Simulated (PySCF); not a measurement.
C4H9O, SMILES C(C[CH2])CO, multiplicity 2.

Geometry optimised at r2SCAN-D4/def2-SVP. The isomer is the one that the SMILES or the coordinates give; other isomers of the formula were not compared. The values are those of a single conformer.

The numbers are results of PySCF with TDA-ωB97X/def2-SVPD, not measurements.

Vertical excitations. Isolated molecule, no solvent.

| state | energy (eV) | λ (nm) | f | main pairs |
|---|---|---|---|---|
| root 1 | 5.98 | 207 | 0.013 | α HOMO→LUMO+1 46 %, α HOMO→LUMO 36 %, α HOMO→LUMO+2 9 % |
| root 2 | 6.23 | 199 | 0.002 | β HOMO−2→LUMO 65 %, β HOMO−5→LUMO 15 % |
| root 3 | 6.47 | 192 | 0.001 | β HOMO−3→LUMO 58 %, β HOMO−6→LUMO 10 %, β HOMO−1→LUMO 9 % |
| root 4 | 6.82 | 182 | 0.011 | α HOMO→LUMO+1 33 %, α HOMO→LUMO+2 22 %, α HOMO→LUMO 13 %, α HOMO→LUMO+4 8 % |
| root 5 | 6.93 | 179 | 0.029 | β HOMO→LUMO 68 % |
| root 6 | 7.07 | 175 | 0.007 | α HOMO→LUMO+2 33 %, α HOMO−1→LUMO 21 %, α HOMO→LUMO 14 %, α HOMO−1→LUMO+1 6 %, β HOMO→LUMO+1 6 % |
| root 7 | 7.29 | 170 | 0.001 | α HOMO→LUMO+2 12 %, α HOMO→LUMO+3 10 %, α HOMO→LUMO 6 %, α HOMO→LUMO+4 6 %, β HOMO→LUMO+1 31 %, β HOMO→LUMO+2 10 % |
| root 8 | 7.41 | 167 | 0.021 | α HOMO→LUMO+3 30 %, α HOMO−1→LUMO 9 %, α HOMO→LUMO+7 5 %, β HOMO→LUMO+1 25 %, β HOMO→LUMO+2 7 % |
| root 9 | 7.67 | 162 | 0.005 | α HOMO→LUMO+3 22 %, α HOMO−1→LUMO 15 %, α HOMO→LUMO+4 8 %, α HOMO−1→LUMO+1 7 %, β HOMO−1→LUMO 10 % |
| root 10 | 7.72 | 161 | 0.006 | β HOMO−1→LUMO 54 %, β HOMO−5→LUMO 11 % |
Unrestricted roots are not spin-pure.
